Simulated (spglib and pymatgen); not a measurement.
The cell below is in an arbitrary setting: basis, origin, orientation and order of atoms are not standard.

```cif
data_B2Fe4
_chemical_formula_sum 'B2 Fe4'
_space_group_name_H-M_alt 'P 1'
_space_group_IT_number 1
_cell_length_a 4.17551
_cell_length_b 5.09139
_cell_length_c 4.17551
_cell_angle_alpha 52.434
_cell_angle_beta 75.132
_cell_angle_gamma 52.434
loop_
_space_group_symop_operation_xyz
  'x, y, z'
loop_
_atom_site_label
_atom_site_type_symbol
_atom_site_fract_x
_atom_site_fract_y
_atom_site_fract_z
_atom_site_occupancy
B1 B 0.52579 0.24692 0.19735 1
B2 B 0.02579 0.74692 0.69735 1
Fe1 Fe 0.60824 0.32937 0.61490 1
Fe2 Fe 0.10824 0.16447 0.11490 1
Fe3 Fe 0.94334 0.66447 0.27980 1
Fe4 Fe 0.44334 0.82937 0.77980 1
```

Problem. Find the space group, the conventional cell and the occupied Wyckoff positions.

Solution. Tetragonal, point group 4/mmm, Pearson symbol tI12; the primitive cell holds 6 atoms. Sites, in one of the equivalent choices of origin:

Space group I4/mcm (No. 140); a = 5.0914 Å, b = 5.0914 Å, c = 4.2303 Å, α = 90.00°, β = 90.00°, γ = 90.00°

| atom | site | symmetry | x | y | z |
|---|---|---|---|---|---|
| Fe | 8h | m.2m | 0.3325 | 0.1675 | 0.0000 |
| B | 4a | 422 | 0.0000 | 0.0000 | 0.2500 |

Coordinates from mp-1915 of the Materials Project (computed, not measured). Analysis: spglib and pymatgen, 0.01 Å.
